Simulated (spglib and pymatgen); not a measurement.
```yaml
crystal:
  lattice:
    - [5.64233, 0.00000, 0.00000]
    - [0.00000, 7.75329, 0.00000]
    - [0.00000, 0.00000, 13.00025]
  atoms:
    - { symbol: Y, position: [0.13826, 0.60464, 0.10448] }
    - { symbol: Y, position: [0.86174, 0.39536, 0.89552] }
    - { symbol: Y, position: [0.86174, 0.39536, 0.60448] }
    - { symbol: Y, position: [0.13826, 0.60464, 0.39552] }
    - { symbol: Y, position: [0.13826, 0.89536, 0.89552] }
    - { symbol: Y, position: [0.86174, 0.10464, 0.10448] }
    - { symbol: Y, position: [0.86174, 0.10464, 0.39552] }
    - { symbol: Y, position: [0.13826, 0.89536, 0.60448] }
    - { symbol: Y, position: [0.37580, 0.24677, 0.25000] }
    - { symbol: Y, position: [0.62420, 0.75323, 0.75000] }
    - { symbol: Y, position: [0.37580, 0.25323, 0.75000] }
    - { symbol: Y, position: [0.62420, 0.74677, 0.25000] }
    - { symbol: Si, position: [0.85759, 0.39462, 0.25000] }
    - { symbol: Si, position: [0.14241, 0.60538, 0.75000] }
    - { symbol: Si, position: [0.85759, 0.10538, 0.75000] }
    - { symbol: Si, position: [0.14241, 0.89462, 0.25000] }
    - { symbol: Si, position: [0.39528, 0.25000, 0.00000] }
    - { symbol: Si, position: [0.60472, 0.75000, 0.00000] }
    - { symbol: Si, position: [0.60472, 0.75000, 0.50000] }
    - { symbol: Si, position: [0.39528, 0.25000, 0.50000] }
    - { symbol: Rh, position: [0.64346, 0.47188, 0.08819] }
    - { symbol: Rh, position: [0.35654, 0.52812, 0.91181] }
    - { symbol: Rh, position: [0.35654, 0.52812, 0.58819] }
    - { symbol: Rh, position: [0.64346, 0.47188, 0.41181] }
    - { symbol: Rh, position: [0.64346, 0.02812, 0.91181] }
    - { symbol: Rh, position: [0.35654, 0.97188, 0.08819] }
    - { symbol: Rh, position: [0.35654, 0.97188, 0.41181] }
    - { symbol: Rh, position: [0.64346, 0.02812, 0.58819] }
```

Task: Give it as an XYZ file.

Result: 
```xyz
28
Lattice="5.6423 0.0000 0.0000 0.0000 7.7533 0.0000 0.0000 0.0000 13.0002" Properties=species:S:1:pos:R:3 pbc="T T T"
Y      0.7801     4.6879     1.3583
Y      4.8622     3.0653    11.6420
Y      4.8622     3.0653     7.8584
Y      0.7801     4.6879     5.1419
Y      0.7801     6.9420    11.6420
Y      4.8622     0.8113     1.3583
Y      4.8622     0.8113     5.1419
Y      0.7801     6.9420     7.8584
Y      2.1204     1.9133     3.2501
Y      3.5219     5.8400     9.7502
Y      2.1204     1.9634     9.7502
Y      3.5219     5.7899     3.2501
Si     4.8388     3.0596     3.2501
Si     0.8035     4.6937     9.7502
Si     4.8388     0.8170     9.7502
Si     0.8035     6.9362     3.2501
Si     2.2303     1.9383     0.0000
Si     3.4120     5.8150     0.0000
Si     3.4120     5.8150     6.5001
Si     2.2303     1.9383     6.5001
Rh     3.6306     3.6586     1.1465
Rh     2.0117     4.0947    11.8538
Rh     2.0117     4.0947     7.6466
Rh     3.6306     3.6586     5.3536
Rh     3.6306     0.2180    11.8538
Rh     2.0117     7.5353     1.1465
Rh     2.0117     7.5353     5.3536
Rh     3.6306     0.2180     7.6466
```

The structure is the DFT-relaxed one (GGA, GGA+U or r2SCAN) of Materials Project entry mp-504772. (spglib and pymatgen; tolerance 0.01 Å.)
